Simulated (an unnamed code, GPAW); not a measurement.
**1T-PbSSe under 2H-CrSeTe, AC: simulated STM images**

Aim: Tersoff-Hamann images of 1T-PbSSe under 2H-CrSeTe, AC at several biases.

Program: GPAW 26.7.0 and the unnamed code. Level of theory: unnamed-code plane waves; layer without images along its normal, relaxation of atoms and in-plane cell, with D3(BJ) dispersion, in the first sound run; inputs show where later runs differ. Results are calculated unless marked as measured.

## (1) The structure

The cell holds 6 atoms: 2 Se, 1 Pb, 1 S, 1 Te and 1 Cr. Cell: a = 3.485 Å, b = 3.485 Å, c = 27.121 Å, α = 90.0°, β = 90.0°, γ = 120.0°. Regions: layer 1: 1T-PbSSe, 3 atoms (1 Se, 1 Pb and 1 S); layer 2: 2H-CrSeTe, 3 atoms (1 Te, 1 Cr and 1 Se). Vacuum lies along c.

## (2) Relaxation

The atoms are relaxed first, since the surface dipole, and with it the work function, follows the positions of the outer layers.

Contents of input.yaml:

```yaml
crystal:
  lattice:
    - [3.485296, 0.0, 0.0]
    - [-1.742648, 3.0183548757, 0.0]
    - [0.0, 0.0, 27.1205979361]
  atoms:
    - { symbol: Se, position: [0.6666666667, 0.3333333333, 0.3318510905] }
    - { symbol: Pb, position: [0.0, 0.0, 0.3876446036] }
    - { symbol: S, position: [0.3333333333, 0.6666666667, 0.4335789212] }
    - { symbol: Te, position: [0.0, 0.0, 0.5497268029] }
    - { symbol: Cr, position: [0.6666666667, 0.3333333333, 0.6142302333] }
    - { symbol: Se, position: [0.0, 0.0, 0.6681489095] }
  periodic: [true, true, false]
kpoints:
  mp_grid: { grid: [9, 9, 1] }
hamiltonian:
  xc: pbe
  dispersion: d3bj
scf:
  occupations: { method: fermi_dirac, width: 0.05 }
relax:
  f_tol: 0.01
  max_steps: 90
  cell: {}
```

Run with:

```
> dft run input.yaml --threads 4 --pin off --max-ram 8192MiB --backend cpu --events-out ev --progress --plain --runs-dir out
```

Numbers of over 12 decimals in the logs are rounded to 6 here.

What it wrote:

```text
Warning: crystal.periodic: the lattice vector that does not repeat stood 0.000° off the slab's normal, 27.121 Å along it as the deck builds it. The run solves the slab on a vector along the normal, 42.041 Å long, with every atom where it was (on the deck's vector they left 18.00 Å outside them, and the widest stretch free of ions among them is 3.15 Å). A fractional position that the run reports is one of the run's ce [...]
crystal.periodic: the lattice vector that does not repeat stood 0.000° off the slab's normal, 27.121 Å along it as the deck builds it. The run solves the slab on a vector along the normal, 42.041 Å long, with every atom where it was (on the deck's vector they left 18.00 Å outside them, and the widest stretch free of ions among them is 3.15 Å). A fractional position that the run reports is one of the run's cell, which [...]
Engine: dft, x86_64-unknown-linux-gnu
Pseudopotentials: kind: paw
Pseudopotential: Se, paw, valence charge 16, recommended cutoff 420 eV (normal), Se.paw
Pseudopotential: Pb, paw, valence charge 14, recommended cutoff 420 eV (normal), Pb.paw
Pseudopotential: S, paw, valence charge 6, recommended cutoff 420 eV (normal), S.paw
Pseudopotential: Te, paw, valence charge 16, recommended cutoff 420 eV (normal), Te.paw
Pseudopotential: Cr, paw, valence charge 14, recommended cutoff 420 eV (normal), Cr.paw
Functional definition: PBE
  parameter kappa = 0.804
  parameter beta = 0.066725
  exchange = pbe_x(kappa = kappa, mu = beta*pi^2/3)
  correlation = pbe_c(beta = beta)
Crystal: 6 atoms, lattice volume = 442.268 Å³
Basis set: ecut = 420 eV, 8619 PW (Γ), exchange–correlation on 48×48×576 points (8 copies of the dense FFT grid, shifted against one another)
Bands: 50, of which v1, the nominal top of the filled ones, is band 41 counted from 1 (40 counted from 0)
Symmetry: 6 space group operations
Space group: P3m1 (ITA 156), of the structure as read, at distance tolerance 7.6e-5 Å
k-points: 12 of 81 (time reversal used)
Non-local potential: Se, projectors of the file, l = 0: 2, l = 1: 2, l = 2: 3, l = 3: 1
Non-local potential: Pb, projectors of the file, l = 0: 2, l = 1: 2, l = 2: 2, l = 3: 2
Non-local potential: S, projectors of the file, l = 0: 2, l = 1: 2, l = 2: 2
Non-local potential: Te, projectors of the file, l = 0: 2, l = 1: 2, l = 2: 2, l = 3: 2
Non-local potential: Cr, projectors of the file, l = 0: 3, l = 1: 2, l = 2: 3, l = 3: 1
PAW form: soft (Blöchl's): semilocal exchange-correlation on the pseudo side does not see the compensation charge
PAW one-centre angular grid: Se, 590 points (default); XC on 64 Gauss nodes
PAW one-centre angular grid: Pb, 590 points (default); XC on 64 Gauss nodes
PAW one-centre angular grid: S, 110 points (default); XC on 64 Gauss nodes
PAW one-centre angular grid: Te, 590 points (default); XC on 64 Gauss nodes
PAW one-centre angular grid: Cr, 590 points (default); XC on 64 Gauss nodes
Initial density: superposition of atomic densities (neutral atoms: chi_scale 0, normalization atom), corrected by the library's trained network
Initial wavefunctions: pseudopotential atomic-orbital guess
Functional: x = pbe(κ = 0.804, μ = 0.219515), c = pbe(β = 0.066725)
SCF iter   1: F=—  HF=-34104.326768 eV  |F-HF|=—  |Δ(HF+E_count)|=         —  Δρ=2.55e-3  dr2=1.97e-1  ethr=1.77e-3  ⟨swp⟩=20.3  Hψ=4531  notcnv=0  defer=5
preconditioner: auto → LDOS  [metal: Δε(μ)=0.113 eV  Ē_g=11.470 eV  σ=0.050 eV  W_gap=0.49  n_scr=26 (ndim 8)  ℏωp=11.7 eV  f_vac=0.699  D(μ)=0.87/eV (n_scr^D=6)  β→1.0]
SCF iter   2: F=—  HF=-34104.415236 eV  |F-HF|=—  |Δ(HF+E_count)|=   8.85e-2  Δρ=5.78e-3  dr2=1.41e0  ethr=2.41e-4  ⟨swp⟩=5.5  Hψ=1375  notcnv=0  defer=29  recentre
SCF iter   3: F=—  HF=-34104.317518 eV  |F-HF|=—  |Δ(HF+E_count)|=   9.77e-2  Δρ=2.11e-3  dr2=1.11e-1  ethr=2.41e-4  ⟨swp⟩=5.2  Hψ=1003  notcnv=0  defer=29
SCF iter   4: F=—  HF=-34104.312771 eV  |F-HF|=—  |Δ(HF+E_count)|=   4.75e-3  Δρ=5.34e-4  dr2=4.56e-3  ethr=1.35e-4  ⟨swp⟩=2.2  Hψ=829  notcnv=0  defer=30
SCF iter   5: F=—  HF=-34104.313216 eV  |F-HF|=—  |Δ(HF+E_count)|=   4.45e-4  Δρ=3.53e-4  dr2=9.36e-4  ethr=5.56e-6  ⟨swp⟩=3.0  Hψ=950  notcnv=0  defer=30
SCF iter   6: F=—  HF=-34104.313236 eV  |F-HF|=—  |Δ(HF+E_count)|=   1.95e-5  Δρ=8.05e-5  dr2=2.75e-5  ethr=1.14e-6  ⟨swp⟩=2.3  Hψ=816  notcnv=0  defer=30
SCF iter   7: F=—  HF=-34104.313349 eV  |F-HF|=—  |Δ(HF+E_count)|=   1.13e-4  Δρ=3.22e-5  dr2=5.19e-6  ethr=3.35e-8  ⟨swp⟩=3.2  Hψ=1356  notcnv=0  defer=30
SCF iter   8: F=—  HF=-34104.313352 eV  |F-HF|=—  |Δ(HF+E_count)|=   3.04e-6  Δρ=9.78e-6  dr2=5.83e-7  ethr=6.33e-9  ⟨swp⟩=3.4  Hψ=1167  notcnv=0  defer=30
SCF iter   9: F=—  HF=-34104.313353 eV  |F-HF|=—  |Δ(HF+E_count)|=   1.06e-6  Δρ=3.52e-6  dr2=1.26e-7  ethr=1.22e-10  ⟨swp⟩=8.3  Hψ=2813  notcnv=0
SCF iter  10: F=-34104.313354 eV  HF=-34104.313354 eV  |F-HF|=5.70e-9  |Δ(HF+E_count)|=   2.77e-7  Δρ=3.47e-6  dr2=6.60e-8  ethr=1.22e-10  ⟨swp⟩=5.5  Hψ=2111  notcnv=0
WARN: dispersion: an atom stands within reach of a switch of its C6 between two reference coordination numbers of its element: through that C6 alone, e_disp changes by 0.025 eV or more while the distances to its neighbours run over a stretch of 0.05 Å that contains this geometry (sites counted from 0 in the run's list of atoms or, in a supercell that it derives, in that cell's: here a list of 6) — site 4 (Cr): coordination number 6.146 (about 5.94 to 6.36 with every neighbour 0.05 Å farther or nearer), switch near 6.223 between the references 1.827 (weight 1.00) and 10.619 (weight 0.00), e_disp changing by some 0.20 eV. [rest of the remark cut]
SCF 1 converged in 10 iterations: F = -34104.313354 eV  dr2 = 6.60e-8
  greatest PAW one-centre occupation: 1.000 electrons in one spin orbital (limit 2), on the Cr atom at site 4 (counted from 0), in its partial waves of l = 0
relax step   1: F+E_penalty+E_count = -34104.31335360 eV  Δ(F+E_penalty+E_count) = +0.000e0 eV  max|allowed force component| = 6.286e0 eV/Å  Δτ_max = 0.0000 Å  P = +21.695 N/m  Ω = 442.268 Å³  fix = [c, alpha, beta]  reactions: c +0.000 N/m  (10 SCF iters, dr2 threshold 1.00e-7 eV, accepted)
Crystal: 6 atoms, lattice volume = 449.436 Å³
Basis set: ecut = 420 eV, 8727 PW (Γ), exchange–correlation on 48×48×576 points (8 copies of the dense FFT grid, shifted against one another)
Initial density: handed on by an earlier stage of this run
Initial wavefunctions: those handed on with the density
iter 1 solved again at ethr=2.44e-4 eV; its pass at ethr=3.10e-3 eV (dr2=2.00e-1 eV) is discarded
[...]
SCF 3 converged in 9 iterations: F = -34106.388686 eV  dr2 = 1.24e-7
relax step   3: F+E_penalty+E_count = -34106.38868623 eV  Δ(F+E_penalty+E_count) = -4.405e-1 eV  max|allowed force component| = 7.628e-1 eV/Å  Δτ_max = 0.1915 Å  P = +3.341 N/m  Ω = 461.526 Å³  energy of the carried Pulay correction = -8.249e-4 eV  fix = [c, alpha, beta]  reactions: c +0.000 N/m  (9 SCF iters, dr2 threshold 6.00e-7 eV, accepted)
[...]
relax step   4: F+E_penalty+E_count = -34106.47198833 eV  Δ(F+E_penalty+E_count) = -8.330e-2 eV  max|allowed force component| = 2.642e-1 eV/Å  Δτ_max = 0.1908 Å  P = +1.326 N/m  Ω = 461.223 Å³  energy of the carried Pulay correction = -8.122e-4 eV  fix = [c, alpha, beta]  reactions: c +0.000 N/m  (8 SCF iters, dr2 threshold 6.00e-7 eV, accepted)
[...]
relax step   5: F+E_penalty+E_count = -34106.48298644 eV  Δ(F+E_penalty+E_count) = -1.100e-2 eV  max|allowed force component| = 1.300e-1 eV/Å  Δτ_max = 0.0480 Å  P = -0.100 N/m  Ω = 467.258 Å³  energy of the carried Pulay correction = -1.064e-3 eV  fix = [c, alpha, beta]  reactions: c -0.000 N/m  (7 SCF iters, dr2 threshold 6.00e-7 eV, accepted)
[...]
relax step   6: F+E_penalty+E_count = -34106.48504313 eV  Δ(F+E_penalty+E_count) = -2.057e-3 eV  max|allowed force component| = 5.291e-2 eV/Å  Δτ_max = 0.0575 Å  P = -0.042 N/m  Ω = 468.511 Å³  energy of the carried Pulay correction = -1.116e-3 eV  fix = [c, alpha, beta]  reactions: c -0.000 N/m  (8 SCF iters, dr2 threshold 6.00e-7 eV, accepted)
[...]
relax step   7: F+E_penalty+E_count = -34106.48519697 eV  Δ(F+E_penalty+E_count) = -1.538e-4 eV  max|allowed force component| = 2.915e-2 eV/Å  Δτ_max = 0.0056 Å  P = -0.028 N/m  Ω = 468.394 Å³  energy of the carried Pulay correction = -1.111e-3 eV  fix = [c, alpha, beta]  reactions: c -0.000 N/m  (6 SCF iters, dr2 threshold 1.75e-7 eV, accepted)
[...]
relax step   8: F+E_penalty+E_count = -34106.48524948 eV  Δ(F+E_penalty+E_count) = -5.251e-5 eV  max|allowed force component| = 3.952e-3 eV/Å  Δτ_max = 0.0024 Å  P = +0.028 N/m  Ω = 468.174 Å³  energy of the carried Pulay correction = -1.102e-3 eV  fix = [c, alpha, beta]  reactions: c +0.000 N/m  (6 SCF iters, dr2 threshold 5.31e-8 eV, accepted)
Initial wavefunctions: pseudopotential atomic-orbital guess (no wavefunctions were taken with the density)
iter 1 solved again at ethr=2.33e-6 eV; its pass at ethr=3.10e-3 eV (dr2=1.91e-3 eV) is discarded
SCF iter   1: F=—  HF=-34106.472273 eV  |F-HF|=—  |Δ(HF+E_count)|=         —  Δρ=3.16e-4  dr2=2.77e-5  ethr=2.33e-6  ⟨swp⟩=4.8  Hψ=5871  notcnv=0
preconditioner: auto → LDOS  [metal: Δε(μ)=0.095 eV  Ē_g=10.569 eV  σ=0.050 eV  W_gap=0.42  n_scr=44 (ndim 8)  ℏωp=11.4 eV  f_vac=0.694  D(μ)=3.09/eV (n_scr^D=14)  β→1.0]
SCF iter   2: F=—  HF=-34106.486318 eV  |F-HF|=—  |Δ(HF+E_count)|=   1.40e-2  Δρ=8.35e-5  dr2=1.32e-4  ethr=3.38e-8  ⟨swp⟩=4.7  Hψ=1717  notcnv=0
SCF iter   3: F=—  HF=-34106.486306 eV  |F-HF|=—  |Δ(HF+E_count)|=   1.15e-5  Δρ=4.12e-5  dr2=1.38e-5  ethr=3.38e-8  ⟨swp⟩=2.2  Hψ=718  notcnv=0  defer=1
SCF iter   4: F=—  HF=-34106.486233 eV  |F-HF|=—  |Δ(HF+E_count)|=   7.34e-5  Δρ=4.04e-5  dr2=1.95e-5  ethr=1.68e-8  ⟨swp⟩=2.8  Hψ=733  notcnv=0  defer=1
SCF iter   5: F=—  HF=-34106.486308 eV  |F-HF|=—  |Δ(HF+E_count)|=   7.45e-5  Δρ=1.70e-5  dr2=3.10e-6  ethr=1.68e-8  ⟨swp⟩=1.7  Hψ=637  notcnv=0  defer=1
SCF iter   6: F=—  HF=-34106.486433 eV  |F-HF|=—  |Δ(HF+E_count)|=   1.25e-4  Δρ=1.86e-6  dr2=4.25e-8  ethr=3.78e-9  ⟨swp⟩=2.2  Hψ=733  notcnv=0  defer=1
SCF iter   7: F=—  HF=-34106.486433 eV  |F-HF|=—  |Δ(HF+E_count)|=   1.00e-7  Δρ=5.78e-7  dr2=7.44e-9  ethr=5.18e-11  ⟨swp⟩=2.9  Hψ=1030  notcnv=0  defer=1
SCF iter   8: F=—  HF=-34106.486433 eV  |F-HF|=—  |Δ(HF+E_count)|=   2.22e-8  Δρ=5.43e-7  dr2=1.66e-9  ethr=9.08e-12  ⟨swp⟩=2.6  Hψ=844  notcnv=0  defer=1
SCF iter   9: F=—  HF=-34106.486433 eV  |F-HF|=—  |Δ(HF+E_count)|=  3.64e-11  Δρ=6.63e-8  dr2=3.46e-11  ethr=2.02e-12  ⟨swp⟩=3.0  Hψ=967  notcnv=0  defer=1
SCF iter  10: F=-34106.486433 eV  HF=-34106.486433 eV  |F-HF|=7.04e-9  |Δ(HF+E_count)|=   3.30e-9  Δρ=5.35e-8  dr2=1.41e-11  ethr=1.00e-12  ⟨swp⟩=9.8  Hψ=3668  notcnv=0
SCF 9 converged in 10 iterations: F = -34106.486433 eV  dr2 = 1.41e-11
relax step   9: F+E_penalty+E_count = -34106.48643298 eV  Δ(F+E_penalty+E_count) = -1.183e-3 eV  max|allowed force component| = 3.696e-3 eV/Å  Δτ_max = 0.0000 Å  P = +0.038 N/m  Ω = 468.174 Å³  fix = [c, alpha, beta]  reactions: c +0.000 N/m  stress off target by 3.76e-2 N/m on what of the cell is left free  SCF on the basis re-selected at this cell (its energy is not comparable with the rows above)  (10 SCF iters)
basis re-selected at this cell: Δ(F+E_penalty+E_count) = -1.183e-3 eV, ΔP = +0.009 N/m vs the last step (what re-selecting the basis moved, of the pressure what is left beyond the Pulay correction that the steps carried, after the strain that the cell walked since its last selection, with what the two solves' SCF thresholds leave and, on support functions, any second-order correction that the steps lacked; it is no m [...]
SCF converged after 10 iterations
Free energy (F): -34106.486433 eV
Harris-Foulkes:  -34106.486433 eV  (|F-HF|=7.04e-9)
Internal energy: -34106.459219 eV  (E = F + TS)
E sigma→0 (E₀):  -34106.472826 eV
Entropy (-TS):   -0.027214 eV (-4.536 meV/atom)
Fermi energy:    -5.240002 eV
--- Per-component energies (eV) ---
  E_band       = -2493.326739
  E_kinetic    = 1157.843161
  E_local      = -362849.421293  (includes V_loc(G=0)·N_el)
  E_nonlocal   = -1040.251819
  E_hartree    = 180732.546849
  E_xc         = -787.934394
  E_vxc        = -695.814814  (∫ρ·V_xc dr)
  E_paw        = -20691.867686  (= ΣΔE_a)
  E_vpaw       = -530.775087  (= ΣTr[D̂ρ^β])
  E_aug_tail   = -0.000959  (compensation charges beyond the density's cutoff)
  E_ewald      = 169374.875547
  E_disp       = -2.248624  (pairwise vdW)
  E_smearing   = -0.027214  (= −TS)
  E_closure    = 0.000000  (closes the sum)
  Σ components = -34106.486433   (vs F -34106.486433, Δ=0.00e0)
--- Forces (eV/Å), atoms counted from 1 ---
  atom   1  Se     0.00000000     0.00000000    -0.00041092
  atom   2  Pb    -0.00000000    -0.00000000     0.00019901
  atom   3  S      0.00000000     0.00000000     0.00008079
  atom   4  Te     0.00000000    -0.00000000    -0.00149576
  atom   5  Cr    -0.00000000     0.00000000    -0.00206962
  atom   6  Se     0.00000000    -0.00000000     0.00369619
  max |Σ_I F_I| component: 3.28e-7 eV/Å
--- 2D stress c σ (N/m, compression-positive) ---
        0.037593       0.000000      -0.000000
        0.000000       0.037593      -0.000000
       -0.000000      -0.000000       0.000000
  P = ½ c Tr σ = 0.0376 N/m
--- Relaxed structure (8 steps of the walk, 8 accepted, 1 SCFs on fresh bases) ---
  F+E_penalty+E_count = -34106.48643298 eV   max|allowed force component| = 3.696e-3 eV/Å   (the final SCF, on the basis selected at the relaxed cell)
  cell:  # Å, volume = 468.1738 Å³
    - [3.585921, 0, 0]
    - [-1.792960, 3.105499, 0]
    - [0, 0, 42.041196]
  atoms:
    - { symbol: Se, position: [0.666667, 0.333333, 0.205954] }
    - { symbol: Pb, position: [2.004569350008667e-17, -8.635067969261898e-17, 0.250596] }
    - { symbol: S, position: [0.333333, 0.666667, 0.290593] }
    - { symbol: Te, position: [2.004569350008667e-17, -8.635067969261898e-17, 0.354788] }
    - { symbol: Cr, position: [0.666667, 0.333333, 0.395271] }
    - { symbol: Se, position: [2.004569350008667e-17, -8.635067969261898e-17, 0.428525] }
```

It took 50 s on 4 threads of Intel Xeon Platinum 8375C at 2.90GHz (Ice Lake), shared host; peak memory 1.1 GiB; 3.1 min of CPU time.

This run has no spin polarisation, although Cr can carry a moment.

Relaxation path:

| step | energy less that of the first step (eV) | largest force component (eV/Å) | volume (Å³) |
| --- | --- | --- | --- |
| 1 | 0.0000 | 6.2856 | 442.27 |
| 2 | -1.6348 | 2.6723 | 449.44 |
| 3 | -2.0753 | 0.7628 | 461.53 |
| 4 | -2.1586 | 0.2642 | 461.22 |
| 5 | -2.1696 | 0.1300 | 467.26 |
| 6 | -2.1717 | 0.0529 | 468.51 |
| 7 | -2.1718 | 0.0291 | 468.39 |
| 8 | -2.1719 | 0.0040 | 468.17 |
| 9* | -2.1731 | 0.0037 | 468.17 |

Relaxation steps marked * repeat the geometry before them on a plane-wave basis chosen anew for their cell, so energy and pressure can jump there.

Forces are held to the 6 operations that the run works with; a distortion that breaks them can't arise in this run.

| cell as run | before | after | change |
| --- | --- | --- | --- |
| a (Å) | 3.485 | 3.586 | +2.9 % |
| b (Å) | 3.485 | 3.586 | +2.9 % |

The atoms that moved most (Å, along periodic axes as changes of fractional coordinates times the final cell, across vacuum about the mean position):

| atom | dx | dy | dz | length |
| --- | --- | --- | --- | --- |
| S3 | 0.000 | 0.000 | 0.458 | 0.458 |
| Se1 | 0.000 | 0.000 | -0.341 | 0.341 |
| Se6 | 0.000 | 0.000 | -0.105 | 0.105 |
| Cr5 | 0.000 | 0.000 | -0.041 | 0.041 |
| Pb2 | 0.000 | 0.000 | 0.022 | 0.022 |
| Te4 | 0.000 | 0.000 | 0.007 | 0.007 |

Final coordinates:

```xyz
6
Lattice="3.5859 0.0000 0.0000 -1.7930 3.1055 0.0000 0.0000 0.0000 42.0412" Properties=species:S:1:pos:R:3
Se    1.7930    1.0352    8.6585
Pb    0.0000    0.0000   10.5354
S     0.0000    2.0703   12.2169
Te    0.0000    0.0000   14.9157
Cr    1.7930    1.0352   16.6177
Se    0.0000    0.0000   18.0157
```

Numbers from this step:

| Property | Result |
| --- | --- |
| free energy | -34106.4864 eV |
| smearing term TS | 0.02721 eV |
| symmetry operations | 6 |

The relaxation lowered the energy of the cell by 2.17 eV.

(Part 1 of 4 ends here.)

[Logs are printed without paths, hosts, clocks, repeated set-up lines and the standing remarks that a program may print on its own settings, such as how far it seeks lower states.]

[Hosts, paths, dates, database ids (printed as entryN), source tags and the programs' standing remarks are cut or masked in the printed files.]
